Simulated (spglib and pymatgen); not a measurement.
LuAl₂ in Fd-3m

Space group Fd-3m, origin choice 1 (No. 227); a = 7.7123 Å, b = 7.7123 Å, c = 7.7123 Å, α = 90.00°, β = 90.00°, γ = 90.00°

| atom | site | symmetry | x | y | z |
|---|---|---|---|---|---|
| Lu | 8b | -43m | 0.5000 | 0.5000 | 0.5000 |
| Al | 16c | .-3m | 0.1250 | 0.1250 | 0.1250 |

Task: List all atoms of the conventional cell.

Result: 24 atoms, in fractional coordinates:

```
atom       x       y       z
----  ------  ------  ------
Lu    0.0000  0.0000  0.5000
Lu    0.0000  0.5000  0.0000
Lu    0.2500  0.2500  0.7500
Lu    0.2500  0.7500  0.2500
Lu    0.5000  0.0000  0.0000
Lu    0.5000  0.5000  0.5000
Lu    0.7500  0.2500  0.2500
Lu    0.7500  0.7500  0.7500
Al    0.1250  0.1250  0.1250
Al    0.1250  0.3750  0.3750
Al    0.1250  0.6250  0.6250
Al    0.1250  0.8750  0.8750
Al    0.3750  0.1250  0.3750
Al    0.3750  0.3750  0.1250
Al    0.3750  0.6250  0.8750
Al    0.3750  0.8750  0.6250
Al    0.6250  0.1250  0.6250
Al    0.6250  0.3750  0.8750
Al    0.6250  0.6250  0.1250
Al    0.6250  0.8750  0.3750
Al    0.8750  0.1250  0.8750
Al    0.8750  0.3750  0.6250
Al    0.8750  0.6250  0.3750
Al    0.8750  0.8750  0.1250
```

The structure is the DFT-relaxed one (GGA, GGA+U or r2SCAN) of Materials Project entry mp-1234. By spglib and pymatgen, symprec 0.01 Å.
